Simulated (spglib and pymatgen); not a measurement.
# TbCd3: one structure

Given:

```yaml
crystal:
  lattice:
    - [6.66790, 0.00000, 0.00000]
    - [-3.33395, 5.77457, 0.00000]
    - [0.00000, 0.00000, 4.99528]
  atoms:
    - { symbol: Tb, position: [0.66667, 0.33333, 0.25000] }
    - { symbol: Tb, position: [0.33333, 0.66667, 0.75000] }
    - { symbol: Cd, position: [0.67556, 0.83778, 0.25000] }
    - { symbol: Cd, position: [0.32444, 0.16222, 0.75000] }
    - { symbol: Cd, position: [0.83778, 0.67556, 0.75000] }
    - { symbol: Cd, position: [0.16222, 0.32444, 0.25000] }
    - { symbol: Cd, position: [0.16222, 0.83778, 0.25000] }
    - { symbol: Cd, position: [0.83778, 0.16222, 0.75000] }
```

Problem. What is the symmetry of this crystal? Give space group, standard cell and sites.

Solution. Hexagonal, point group 6/mmm, Pearson symbol hP8; the primitive cell holds 8 atoms. Sites, in one of the equivalent choices of origin:

Space group P6₃/mmc (No. 194); a = b = 6.668 Å, c = 4.995 Å, α = β = 90.00°, γ = 120.00°

| atom | site | symmetry | x | y | z |
|---|---|---|---|---|---|
| Tb | 2d | -6m2 | 0.6667 | 0.3333 | 0.2500 |
| Cd | 6h | mm2 | 0.1622 | 0.3244 | 0.2500 |

Coordinates from mp-30498 of the Materials Project (computed, not measured). Worked out with spglib and pymatgen to 0.01 Å.
